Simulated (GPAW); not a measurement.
# 1 ML Cr on Nb(110), 3 substrate layers: parallel, opposed and spinless runs

Wanted: the moments of 1 ML Cr on Nb(110), 3 substrate layers and the energy of each order that was tried.

Calculated with GPAW 26.7.0; PBE; plane waves with GPAW's PAW setups, scalar-relativistic.

Report form: the programs' logs are mostly left out.

### Step 1. The structure

The cell holds 4 atoms: 3 Nb and 1 Cr. Cell: a = 2.882 Å, b = 2.882 Å, c = 20.859 Å, α = 90.0°, β = 90.0°, γ = 109.5°. pseudomorphic film on the substrate's lattice, hard-sphere layer spacings, unrelaxed, 14 A of vacuum. Vacuum lies along c.

Structure file:

```cif
data_structure
_symmetry_space_group_name_H-M 'P 1'
_symmetry_Int_Tables_number 1
_cell_length_a 2.8820
_cell_length_b 2.8820
_cell_length_c 20.8593
_cell_angle_alpha 90.000
_cell_angle_beta 90.000
_cell_angle_gamma 109.471
_cell_volume 163.35
loop_
_atom_site_label
_atom_site_type_symbol
_atom_site_fract_x
_atom_site_fract_y
_atom_site_fract_z
_atom_site_occupancy
Nb1 Nb 0.00000 0.00000 0.33558 1
Nb2 Nb 0.50000 0.50000 0.44839 1
Nb3 Nb 0.00000 0.00000 0.56120 1
Cr4 Cr 0.50000 0.50000 0.66442 1
```

### Step 2. Order 1, typed as ferro +

Parallel moments need no larger cell; this start tests for a ferromagnetic state only.

Input file order1.py:

```python
import json
import numpy as np
from ase import Atoms
from ase.parallel import paropen, parprint
from gpaw import GPAW

atoms = Atoms(['Nb', 'Nb', 'Nb', 'Cr'],
    cell=[[1.66395, -2.353181, 0.0],
         [1.66395, 2.353181, 0.0],
         [0.0, 0.0, 20.859321]],
    scaled_positions=[[0.0, 0.0, 0.335581],
         [0.5, 0.5, 0.448393],
         [0.0, 0.0, 0.561205],
         [0.5, 0.5, 0.664419]],
    pbc=True,
    magmoms=[0.0, 0.0, 0.0, 2.5])
atoms.calc = GPAW(mode={'name': 'pw', 'ecut': 500},
    xc='PBE',
    kpts={'size': (12, 12, 1), 'gamma': True},
    occupations={'name': 'fermi-dirac', 'width': 0.05},
    convergence={'density': 1e-05, 'energy': 1e-05},
    maxiter=250,
    symmetry={'tolerance': 1e-4},
    txt='order1.txt')
e = atoms.get_potential_energy(force_consistent=True)
res = {'free_energy': e, 'energy_sigma0': atoms.get_potential_energy(), 'fermi_energy': atoms.calc.get_fermi_level()}
res['moments'] = atoms.get_magnetic_moments().tolist()
res['total'] = atoms.get_magnetic_moment()
parprint('site moments (muB):', np.round(res['moments'], 3))
parprint(f"total moment: {res['total']:.3f} muB")
parprint(f'free energy: {e:.6f} eV')
atoms.calc.write('order1.gpw')
with paropen('results.json', 'w') as f:
    json.dump(res, f)
```

Run with:

```console
$ OMP_NUM_THREADS=1 mpirun -n 4 gpaw python order1.py > order1.log
```

It took 97 s on 4 MPI ranks of Intel Xeon Platinum 8488C (Sapphire Rapids), shared host; peak memory 1.1 GiB; 6.5 min of CPU time.

Spin moment in the augmentation sphere by atom:

| atom | spin moment in the augmentation sphere (μB) |
| --- | --- |
| Nb1 | -0.03 |
| Nb2 | 0.00 |
| Nb3 | -0.31 |
| Cr4 | 2.99 |

Numbers from this step:

* magnetization: 3.091 μB
* final state: ferromagnetic

After 34 cycles the largest moment stands at 2.99 μB.

### Step 3. Start 2: antiferro q=(1/2,1/2,0) +-

An opposed order shows whether the pairs that it reverses prefer unlike signs.

The cell is doubled to 8 atoms to hold this order. Its mesh is chosen so that both cells sample the same points.

Input file order2.py:

```python
import json
import numpy as np
from ase import Atoms
from ase.parallel import paropen, parprint
from gpaw import GPAW

atoms = Atoms(['Nb', 'Nb', 'Nb', 'Nb', 'Nb', 'Nb', 'Cr', 'Cr'],
    cell=[[3.3279, -4.706362, 0.0],
         [3.3279, 0.0, 0.0],
         [0.0, 0.0, 20.859321]],
    scaled_positions=[[0.0, 0.0, 0.335581],
         [0.5, 0.0, 0.335581],
         [0.0, 0.5, 0.448393],
         [0.5, 0.5, 0.448393],
         [0.0, 0.0, 0.561205],
         [0.5, 0.0, 0.561205],
         [0.0, 0.5, 0.664419],
         [0.5, 0.5, 0.664419]],
    pbc=True,
    magmoms=[0.0, 0.0, 0.0, 0.0, 0.0, 0.0, 2.5, -2.5])
atoms.calc = GPAW(mode={'name': 'pw', 'ecut': 500},
    xc='PBE',
    kpts={'size': (6, 12, 1), 'gamma': True},
    occupations={'name': 'fermi-dirac', 'width': 0.05},
    convergence={'density': 1e-05, 'energy': 1e-05},
    maxiter=250,
    symmetry={'tolerance': 1e-4},
    txt='order2.txt')
e = atoms.get_potential_energy(force_consistent=True)
res = {'free_energy': e, 'energy_sigma0': atoms.get_potential_energy(), 'fermi_energy': atoms.calc.get_fermi_level()}
res['moments'] = atoms.get_magnetic_moments().tolist()
res['total'] = atoms.get_magnetic_moment()
parprint('site moments (muB):', np.round(res['moments'], 3))
parprint(f"total moment: {res['total']:.3f} muB")
parprint(f'free energy: {e:.6f} eV')
atoms.calc.write('order2.gpw')
with paropen('results.json', 'w') as f:
    json.dump(res, f)
```

Run with:

```console
$ OMP_NUM_THREADS=1 mpirun -n 4 gpaw python order2.py > order2.log
```

Wall time 6.8 min (4 MPI ranks); peak memory 2 GiB; 27 min of CPU time.

Spin moment in the augmentation sphere by atom:

| atom | spin moment in the augmentation sphere (μB) |
| --- | --- |
| Nb1 | 0.01 |
| Nb2 | -0.01 |
| Nb3 | -0.03 |
| Nb4 | 0.03 |
| Nb5 | -0.20 |
| Nb6 | 0.20 |
| Cr7 | 2.99 |
| Cr8 | -2.99 |

This step gave:

```
magnetization : 0 μB
final state   : antiferromagnetic
```

It lies 261 meV a seeded atom under the first start, and its largest moment is 2.99 μB against 2.99 μB.

### Step 4. Run 3 (antiferro q=(0,1/2,0) +-)

Reversing part of the moments tests the sign of the couplings between them.

This order needs a doubled cell of 8 atoms. Its mesh is chosen so that both cells sample the same points.

Input file order3.py:

```python
import json
import numpy as np
from ase import Atoms
from ase.parallel import paropen, parprint
from gpaw import GPAW

atoms = Atoms(['Nb', 'Nb', 'Nb', 'Nb', 'Nb', 'Nb', 'Cr', 'Cr'],
    cell=[[1.66395, -2.353181, 0.0],
         [3.3279, 4.706362, 0.0],
         [0.0, 0.0, 20.859321]],
    scaled_positions=[[0.0, 0.0, 0.335581],
         [0.0, 0.5, 0.335581],
         [0.5, 0.25, 0.448393],
         [0.5, 0.75, 0.448393],
         [0.0, 0.0, 0.561205],
         [0.0, 0.5, 0.561205],
         [0.5, 0.25, 0.664419],
         [0.5, 0.75, 0.664419]],
    pbc=True,
    magmoms=[0.0, 0.0, 0.0, 0.0, 0.0, 0.0, 2.5, -2.5])
atoms.calc = GPAW(mode={'name': 'pw', 'ecut': 500},
    xc='PBE',
    kpts={'size': (12, 6, 1), 'gamma': True},
    occupations={'name': 'fermi-dirac', 'width': 0.05},
    convergence={'density': 1e-05, 'energy': 1e-05},
    maxiter=250,
    symmetry={'tolerance': 1e-4},
    txt='order3.txt')
e = atoms.get_potential_energy(force_consistent=True)
res = {'free_energy': e, 'energy_sigma0': atoms.get_potential_energy(), 'fermi_energy': atoms.calc.get_fermi_level()}
res['moments'] = atoms.get_magnetic_moments().tolist()
res['total'] = atoms.get_magnetic_moment()
parprint('site moments (muB):', np.round(res['moments'], 3))
parprint(f"total moment: {res['total']:.3f} muB")
parprint(f'free energy: {e:.6f} eV')
atoms.calc.write('order3.gpw')
with paropen('results.json', 'w') as f:
    json.dump(res, f)
```

Run with:

```console
$ OMP_NUM_THREADS=1 mpirun -n 4 gpaw python order3.py > order3.log
```

Elapsed: 6.7 min, on 4 MPI ranks; peak memory 1.9 GiB; 27 min of CPU time.

Spin moment in the augmentation sphere by atom:

| atom | spin moment in the augmentation sphere (μB) |
| --- | --- |
| Nb1 | 0.00 |
| Nb2 | 0.00 |
| Nb3 | 0.01 |
| Nb4 | -0.01 |
| Nb5 | 0.00 |
| Nb6 | 0.00 |
| Cr7 | 3.07 |
| Cr8 | -3.07 |

Numbers from this step:

```yaml
magnetization: 0 μB
final_state: antiferromagnetic
```

It lies 169 meV a seeded atom under the first start, and its largest moment is 3.07 μB against 2.99 μB.

### Step 5. Order 4, typed as no spin polarisation

A run without seeds gives the energy of the state without moments.

Input file nospin.py:

```python
import json
import numpy as np
from ase import Atoms
from ase.parallel import paropen, parprint
from gpaw import GPAW

atoms = Atoms(['Nb', 'Nb', 'Nb', 'Cr'],
    cell=[[1.66395, -2.353181, 0.0],
         [1.66395, 2.353181, 0.0],
         [0.0, 0.0, 20.859321]],
    scaled_positions=[[0.0, 0.0, 0.335581],
         [0.5, 0.5, 0.448393],
         [0.0, 0.0, 0.561205],
         [0.5, 0.5, 0.664419]],
    pbc=True)
atoms.calc = GPAW(mode={'name': 'pw', 'ecut': 500},
    xc='PBE',
    kpts={'size': (12, 12, 1), 'gamma': True},
    occupations={'name': 'fermi-dirac', 'width': 0.05},
    convergence={'density': 1e-05, 'energy': 1e-05},
    maxiter=250,
    symmetry={'tolerance': 1e-4},
    txt='nospin.txt')
e = atoms.get_potential_energy(force_consistent=True)
res = {'free_energy': e, 'energy_sigma0': atoms.get_potential_energy(), 'fermi_energy': atoms.calc.get_fermi_level()}
parprint(f'free energy: {e:.6f} eV')
atoms.calc.write('nospin.gpw')
with paropen('results.json', 'w') as f:
    json.dump(res, f)
```

Run with:

```console
$ OMP_NUM_THREADS=1 mpirun -n 4 gpaw python nospin.py > nospin.log
```

The job ended after 31 s (4 MPI ranks; peak memory 0.93 GiB; 2.1 min of CPU time).

Read from the output:

* final state: non-magnetic (no spin polarisation)

It lies 336 meV a seeded atom over the first start.

### Step 6. The states side by side

These are free energies at a smearing of 0.05 eV, so its entropy term is in the differences. They are divided by the number of seeded atoms, so that cells of unlike size compare. Wavevectors q in the names are fractions of the reciprocal vectors of the first run's cell.

Orders:

| start | final state | typed order kept | energy over the lowest (meV a seeded atom) | largest site moment (μB) | net moment (μB a primitive cell) | mesh matched | CPU time (s) |
| --- | --- | --- | --- | --- | --- | --- | --- |
| ferro + | ferromagnetic | yes | 260.7 | 2.989 | 3.091 | yes | 387.7 |
| antiferro q=(1/2,1/2,0) +- | antiferromagnetic | yes | 0 | 2.986 | 0 | yes | 1630 |
| antiferro q=(0,1/2,0) +- | antiferromagnetic | yes | 91.39 | 3.068 | 0 | yes | 1613 |
| no spin polarisation | non-magnetic | - | 596.9 | 0 | 0 | yes | 124.4 |

### Step 7. Outcome

```yaml
lowest_state_found: antiferromagnetic (typed antiferro q=(1/2,1/2,0) +-)
largest_site_moment: 2.99 μB
next_state: antiferromagnetic, 91.4 meV a seeded atom higher
energy_gained_by_spin_polarisation: 597 meV a seeded atom
```

In words: The lowest state found is antiferromagnetic, reached from the start antiferro q=(1/2,1/2,0) +-, with moments up to 2.99 μB. The next state costs 91 meV a seeded atom. This is the lowest of 4 finished starts, no proof of the ground state.

[Logs and program files are shortened in this print: banners, set-up blocks, solver, clock and traceback lines can be left out without a mark of their own.]

[Logs are printed without paths, hosts, clocks, repeated set-up lines and the standing remarks that a program may print on its own settings, such as how far it seeks lower states.]

[Hosts, paths, dates, database ids (printed as entryN), source tags and the programs' standing remarks are cut or masked in the printed files.]

[Where a cell is said to come from a database of computed structures, the database is the Materials Project.]
